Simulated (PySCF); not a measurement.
Computed with TPSSh-D3(BJ)/def2-TZVP // B3LYP-D3(BJ)/def2-TZVP (PySCF). All species are isolated molecules in the gas phase. 

Reference species (SMILES): `[NH2][Al][NH2]` (neutral, multiplicity 2).

highest occupied spin orbital: -4.97 eV
dipole moment: 0.87 D

Changed species: `[NH2]` (radical fragment; the reference has radical fragment).

Problem. Predict the effect on the highest occupied spin orbital and dipole moment.

Solution. the highest occupied spin orbital drops by 2.86 eV, to -7.83 eV; the dipole moment increases by 1.05 D, to 1.92 D.
